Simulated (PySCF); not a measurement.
Gas-phase reaction: SnF₃ + 2 H₂ → SnH₄ + 3 F

Energies from PySCF, thermal terms from the rigid-rotor harmonic-oscillator model, ideal gas at 1 bar. † marks an energy on the PBE0/def2-TZVP geometry and frequencies. MP2 and CCSD(T) freeze the core. Open shells (unrestricted): SnF₃ (multiplicity 2), F (multiplicity 2, electronic degeneracy 6); the rest are closed-shell singlets. Spin-orbit splitting is ignored; it lowers the true energy and changes the entropy of F. Sn: scalar-relativistic def2 core potential, no spin-orbit coupling. SnF₃: computed as isolated molecules; such fragments, hydroxides, amides, oligomers or adducts are transient or little studied in the gas. MP2 isn't extrapolated to the basis-set limit; its ΔH°(298 K) is 1050.3 kJ in def2-SVP and 1128.0 kJ in def2-TZVPP. CCSD(T) isn't extrapolated to the basis-set limit; its ΔH°(298 K) is 952.4 kJ in def2-SVP and 1031.1 kJ in def2-TZVPP. The harmonic model lacks anharmonicity and excited electronic states, which grow with temperature; levels with a mode under 35 cm⁻¹ are left out.

ΔH° and ΔS° at 298 K: BLYP/def2-TZVP† 1144 kJ, 133 J/K; CCSD(T)/def2-SVP† 952 kJ, 133 J/K; MP2/def2-SVP† 1050 kJ, 133 J/K.

Problem. With the heat capacities included, give log10 K (1 bar) at 1000, 1200, 1400, 1800, 2500 K from BLYP/def2-TZVP†, CCSD(T)/def2-SVP†, MP2/def2-SVP†.

Solution. 
```csv
T (K),BLYP/def2-TZVP†,CCSD(T)/def2-SVP†,MP2/def2-SVP†
1000,-53.0,-43.0,-48.1
1200,-43.0,-34.7,-38.9
1400,-35.9,-28.7,-32.4
1800,-26.3,-20.8,-23.6
2500,-16.9,-12.9,-15.0
```
